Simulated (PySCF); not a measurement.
Gas-phase reaction: 4 H2 + 3 B2O ⇌ B(OH)3 + 5 BH

Energies from PySCF (xtb for GFN2), thermal terms from the rigid-rotor harmonic-oscillator model, ideal gas at 1 bar. † marks an energy on the PBE0/def2-TZVP geometry and frequencies; other levels use their own. MP2 and CCSD(T) freeze the core. 6-31G* has spherical d functions here. All species are closed-shell singlets. MP2 isn't extrapolated to the basis-set limit. CCSD(T) isn't extrapolated to the basis-set limit. Strong static correlation: B2O.

```json
[
 {"level": "CCSD(T)/def2-SVP†", "ΔH°(298 K), kJ": "677"},
 {"level": "CCSD(T)/def2-TZVPP†", "ΔH°(298 K), kJ": "658"},
 {"level": "GFN2-xTB", "ΔH°(298 K), kJ": "707"},
 {"level": "HF/6-31G*", "ΔH°(298 K), kJ": "661"},
 {"level": "HF/def2-TZVP†", "ΔH°(298 K), kJ": "648"},
 {"level": "MP2/def2-SVP†", "ΔH°(298 K), kJ": "?"},
 {"level": "PBE/def2-SVP", "ΔH°(298 K), kJ": "737"},
 {"level": "PBE/def2-TZVP†", "ΔH°(298 K), kJ": "?"},
 {"level": "PBE0/def2-QZVP†", "ΔH°(298 K), kJ": "690"},
 {"level": "PBE0/def2-SVP†", "ΔH°(298 K), kJ": "?"},
 {"level": "r2SCAN/def2-TZVP†", "ΔH°(298 K), kJ": "?"}
]
```

**Question.** Fill in the missing entries.

**Answer.** 
- MP2/def2-SVP†, ΔH°(298 K), kJ: 709
- PBE/def2-TZVP†, ΔH°(298 K), kJ: 730
- PBE0/def2-SVP†, ΔH°(298 K), kJ: 694
- r2SCAN/def2-TZVP†, ΔH°(298 K), kJ: 753
